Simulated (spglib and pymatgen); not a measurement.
# Zn₅(BRh₂)₄: one structure

```cif
data_B8Rh16Zn10
_chemical_formula_sum 'Zn10 B8 Rh16'
_space_group_name_H-M_alt 'Cmmm'
_space_group_IT_number 65
_space_group_name_Hall '-C 2 2'
_cell_length_a 8.51882
_cell_length_b 17.15735
_cell_length_c 2.86837
_cell_angle_alpha 90.000
_cell_angle_beta 90.000
_cell_angle_gamma 90.000
loop_
_atom_site_label
_atom_site_type_symbol
_atom_site_symmetry_multiplicity
_atom_site_Wyckoff_symbol
_atom_site_fract_x
_atom_site_fract_y
_atom_site_fract_z
_atom_site_occupancy
Zn1 Zn 4 j 0.50000 0.30157 0.50000 1
Zn2 Zn 4 h 0.14641 0.50000 0.50000 1
Zn3 Zn 2 d 0.50000 0.50000 0.50000 1
B1 B 8 q 0.31121 0.15513 0.50000 1
Rh1 Rh 4 i 0.00000 0.37639 0.00000 1
Rh2 Rh 8 p 0.17393 0.09326 0.00000 1
Rh3 Rh 4 e 0.25000 0.25000 0.00000 1
```

Q: Which lines does a powder of this crystal give with Cu Kα radiation (λ = 1.54184 Å)?

A: Simulated powder pattern, Cu Kα, λ = 1.54184 Å (kinematic, ideal powder, no thermal factors, no anomalous dispersion; the 30 strongest lines at most, above 1 %, up to 2θ = 90°):

```json
[
 {"2θ (°)": "29.56", "I/Imax (%)": "7.6", "hkl": "(240)"},
 {"2θ (°)": "31.18", "I/Imax (%)": "26", "hkl": "(001)"},
 {"2θ (°)": "31.28", "I/Imax (%)": "13", "hkl": "(060)"},
 {"2θ (°)": "31.95", "I/Imax (%)": "13", "hkl": "(310)"},
 {"2θ (°)": "35.29", "I/Imax (%)": "14", "hkl": "(330)"},
 {"2θ (°)": "36.60", "I/Imax (%)": "17", "hkl": "(131)"},
 {"2θ (°)": "37.73", "I/Imax (%)": "40", "hkl": "(041)"},
 {"2θ (°)": "37.81", "I/Imax (%)": "23", "hkl": "(201)"},
 {"2θ (°)": "37.90", "I/Imax (%)": "35", "hkl": "(260)"},
 {"2θ (°)": "38.21", "I/Imax (%)": "21", "hkl": "(170)"},
 {"2θ (°)": "39.30", "I/Imax (%)": "9.6", "hkl": "(221)"},
 {"2θ (°)": "41.27", "I/Imax (%)": "95", "hkl": "(350)"},
 {"2θ (°)": "42.13", "I/Imax (%)": "14", "hkl": "(080)"},
 {"2θ (°)": "42.44", "I/Imax (%)": "7.3", "hkl": "(400)"},
 {"2θ (°)": "43.50", "I/Imax (%)": "22", "hkl": "(241)"},
 {"2θ (°)": "43.80", "I/Imax (%)": "17", "hkl": "(420)"},
 {"2θ (°)": "44.75", "I/Imax (%)": "73", "hkl": "(061)"},
 {"2θ (°)": "45.24", "I/Imax (%)": "100", "hkl": "(311)"},
 {"2θ (°)": "49.86", "I/Imax (%)": "16", "hkl": "(261)"},
 {"2θ (°)": "65.03", "I/Imax (%)": "21", "hkl": "(002)"},
 {"2θ (°)": "65.77", "I/Imax (%)": "7.3", "hkl": "(600)"},
 {"2θ (°)": "67.60", "I/Imax (%)": "17", "hkl": "(391)"},
 {"2θ (°)": "69.33", "I/Imax (%)": "11", "hkl": "(2 12 0)"},
 {"2θ (°)": "70.42", "I/Imax (%)": "15", "hkl": "(481)"},
 {"2θ (°)": "77.32", "I/Imax (%)": "9.3", "hkl": "(3 11 1)"},
 {"2θ (°)": "77.80", "I/Imax (%)": "8.0", "hkl": "(262)"},
 {"2θ (°)": "77.96", "I/Imax (%)": "8.9", "hkl": "(2 12 1)+(0 14 0)"},
 {"2θ (°)": "78.39", "I/Imax (%)": "26", "hkl": "(641)"},
 {"2θ (°)": "79.99", "I/Imax (%)": "25", "hkl": "(352)"},
 {"2θ (°)": "89.62", "I/Imax (%)": "9.4", "hkl": "(6 10 0)"}
]
```

Coordinates from mp-569759 of the Materials Project (computed, not measured). Analysis: spglib and pymatgen, 0.01 Å.
